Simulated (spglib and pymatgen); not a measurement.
NiPW: one structure

```yaml
crystal:
  lattice:
    - [5.83521, 0.00000, 0.00000]
    - [-2.91760, 5.05344, 0.00000]
    - [0.00000, 0.00000, 3.78623]
  atoms:
    - { symbol: Ni, position: [0.74655, 0.00000, 0.00000] }
    - { symbol: Ni, position: [0.25345, 0.25345, 0.00000] }
    - { symbol: Ni, position: [0.00000, 0.74655, 0.00000] }
    - { symbol: P, position: [0.33333, 0.66667, 0.00000] }
    - { symbol: P, position: [0.66667, 0.33333, 0.00000] }
    - { symbol: P, position: [0.00000, 0.00000, 0.50000] }
    - { symbol: W, position: [0.41470, 0.00000, 0.50000] }
    - { symbol: W, position: [0.58530, 0.58530, 0.50000] }
    - { symbol: W, position: [0.00000, 0.41470, 0.50000] }
```

Q: Compute the reciprocal basis b1, b2, b3 (a_i·b_j = 2π δ_ij).

A: rows in 1/Å:
```
1.0768  0.6217  0.0000
0.0000  1.2433  0.0000
0.0000  0.0000  1.6595
```

Zone volume 2.222 Å⁻³.

Q: Reduce the Γ-centred 12×12×12 Monkhorst–Pack mesh by symmetry and time reversal: how many points are left?

A: 133 of 1728.

Coordinates from mp-1079407 of the Materials Project (computed, not measured). Analysis: spglib and pymatgen, 0.01 Å.
